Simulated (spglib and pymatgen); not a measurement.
Consider the following.

```yaml
crystal:
  lattice:
    - [6.18015, -10.13596, 0.00000]
    - [6.18015, 10.13596, 0.00000]
    - [0.00000, 0.00000, 4.46615]
  atoms:
    - { symbol: Tb, position: [0.83120, 0.83120, 0.50000] }
    - { symbol: Tb, position: [0.16880, 0.16880, 0.50000] }
    - { symbol: In, position: [0.14130, 0.58830, 0.00000] }
    - { symbol: In, position: [0.85870, 0.41170, 0.00000] }
    - { symbol: In, position: [0.58830, 0.14130, 0.00000] }
    - { symbol: In, position: [0.41170, 0.85870, 0.00000] }
    - { symbol: In, position: [0.36780, 0.36780, 0.00000] }
    - { symbol: In, position: [0.63220, 0.63220, 0.00000] }
    - { symbol: In, position: [0.25650, 0.48290, 0.50000] }
    - { symbol: In, position: [0.74350, 0.51710, 0.50000] }
    - { symbol: In, position: [0.48290, 0.25650, 0.50000] }
    - { symbol: In, position: [0.51710, 0.74350, 0.50000] }
    - { symbol: In, position: [0.96160, 0.28720, 0.50000] }
    - { symbol: In, position: [0.03840, 0.71280, 0.50000] }
    - { symbol: In, position: [0.28720, 0.96160, 0.50000] }
    - { symbol: In, position: [0.71280, 0.03840, 0.50000] }
    - { symbol: In, position: [0.92690, 0.07310, 0.00000] }
    - { symbol: In, position: [0.07310, 0.92690, 0.00000] }
    - { symbol: Pt, position: [0.88440, 0.66660, 0.00000] }
    - { symbol: Pt, position: [0.11560, 0.33340, 0.00000] }
    - { symbol: Pt, position: [0.66660, 0.88440, 0.00000] }
    - { symbol: Pt, position: [0.33340, 0.11560, 0.00000] }
    - { symbol: Pt, position: [0.27570, 0.72430, 0.50000] }
    - { symbol: Pt, position: [0.72430, 0.27570, 0.50000] }
    - { symbol: Pt, position: [0.50000, 0.50000, 0.50000] }
```

**Question.** What is the symmetry of this crystal? Give space group, standard cell and sites.

**Answer.** Orthorhombic, point group mmm, Pearson symbol oS50; the primitive cell holds 25 atoms. Sites, in one of the equivalent choices of origin:

Space group Cmmm (No. 65); a = 12.360 Å, b = 20.272 Å, c = 4.466 Å, α = β = γ = 90.00°

```tsv
atom	site	symmetry	x	y	z
Tb	4h	2mm	0.3312	0.5000	0.5000
In	8p	..m	0.1352	0.2765	0.0000
In	4g	2mm	0.3678	0.0000	0.0000
In	8q	..m	0.3697	0.1132	0.5000
In	8q	..m	0.1244	0.1628	0.5000
In	4i	m2m	0.0000	0.0731	0.0000
Pt	8p	..m	0.2245	0.1089	0.0000
Pt	4j	m2m	0.5000	0.2243	0.5000
Pt	2c	mmm	0.0000	0.5000	0.5000
```

The structure is the DFT-relaxed one (GGA, GGA+U or r2SCAN) of Materials Project entry mp-570630. By spglib and pymatgen, symprec 0.01 Å.
